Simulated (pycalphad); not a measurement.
Computed with pycalphad from the COST 507 light-alloy database (1999), at 1 atm. The database dates from 1999; later assessments differ in places, in temperatures and in the compounds included. Amounts are mole fractions of atoms.

Give the equilibrium state of Al-3.95W (wt.%) at 1100 K.


```
T = 1100.00 K, P = 101325 Pa, N = 1 mol of atoms
G = -50453 J/mol, H = 33536 J/mol, S = 76.35 J/(mol K)  (SER reference)
chemical potentials (J/mol): Al -50204, W -91643
phase             fraction      x(Al)       x(W)
LIQUID              0.9725     0.9985     0.0015
AL5W                0.0275     0.8333     0.1667
```

Give the equilibrium state of Al-3.95W (wt.%) at 600 K.

FCC_A1, fraction 0.922, with <0.01 W wt.%; AL12W, fraction 0.078, with 36.2 W wt.%.

Database names, with the compositions (at.%) that they take in these runs: AL5W: Al 83 W 17; AL12W: Al 92 W 8. FCC_A1 is fcc.
